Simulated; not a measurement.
Species: H₃BSeO, charge 0, singlet. H3BSeO (SMILES OB[SeH]).
B3LYP-D3(BJ)/def2-TZVP minimum from the program:
```
B
O 1 1.3503
H 2 0.9630 1 115.75
H 1 1.1886 2 118.46 3 180.00
Se 1 1.9603 4 115.49 2 -180.00
H 5 1.4753 1 97.08 4 180.00
```
Charge 0, spin multiplicity 1.

Atomisation energy term by term, kcal/mol (programs: the program). Open shells are spin-unrestricted; no spin-orbit coupling. Correlated methods leave the cores frozen (noble-gas shells, and filled d and f shells in the p block). No relativity. CBS(X,Y): correlation extrapolated as X^-3, Hartree-Fock from the larger set (Q,5: extrapolated as (X+1)exp(-9√X)). A bracket is a step between two methods taken in the basis named. Where a partner has so few electrons that a lower coupled-cluster level is exact, that level stands in.

```csv
term,basis,kcal/mol
Hartree-Fock,"CBS(cc-pVQZ,cc-pV5Z)",362.93
CCSD correlation,"CBS(cc-pVQZ,cc-pV5Z)",126.82
(T),"CBS(cc-pVQZ,cc-pV5Z)",9.16
CCSDT(Q) - CCSD(T),cc-pVTZ,0.20
sum: De,,499.1
```

The step beyond CCSD(T) by other levels: CCSDT(Q) in cc-pVDZ 0.60 kcal/mol.
